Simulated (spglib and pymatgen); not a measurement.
An unreduced description of a crystal follows.

```cif
data_O8Os2
_chemical_formula_sum 'O8 Os2'
_space_group_name_H-M_alt 'P 1'
_space_group_IT_number 1
_cell_length_a 11.55215
_cell_length_b 5.16176
_cell_length_c 5.16176
_cell_angle_alpha 129.104
_cell_angle_beta 137.853
_cell_angle_gamma 54.800
loop_
_space_group_symop_operation_xyz
  'x, y, z'
loop_
_atom_site_label
_atom_site_type_symbol
_atom_site_fract_x
_atom_site_fract_y
_atom_site_fract_z
_atom_site_occupancy
O1 O 0.95261 0.26129 0.10188 1
O2 O 0.45261 0.32123 0.66182 1
O3 O 0.56715 0.55965 0.53794 1
O4 O 0.83470 0.05081 0.30073 1
O5 O 0.33470 0.00447 0.75439 1
O6 O 0.18506 0.81647 0.88543 1
O7 O 0.68506 0.77013 0.33909 1
O8 O 0.06715 0.49971 0.97800 1
Os1 Os 0.00988 0.15714 0.81658 1
Os2 Os 0.50988 0.66380 0.82324 1
```

Question: Find the space group, the conventional cell and the occupied Wyckoff positions.

Answer: Monoclinic, point group 2/m, Pearson symbol mS20; the primitive cell holds 10 atoms. Sites, in one of the equivalent choices of origin:

Space group C2/c (No. 15); a = 9.3219 Å, b = 4.4359 Å, c = 8.4661 Å, α = 90.00°, β = 116.43°, γ = 90.00°

| atom | site | symmetry | x | y | z |
|---|---|---|---|---|---|
| Os | 4e | 2 | 0.0000 | 0.2533 | 0.2500 |
| O | 8f | 1 | 0.1192 | 0.0300 | 0.1927 |
| O | 8f | 1 | 0.3828 | 0.0232 | 0.5748 |

The structure is the DFT-relaxed one (GGA, GGA+U or r2SCAN) of Materials Project entry mp-540783. By spglib and pymatgen, symprec 0.01 Å.
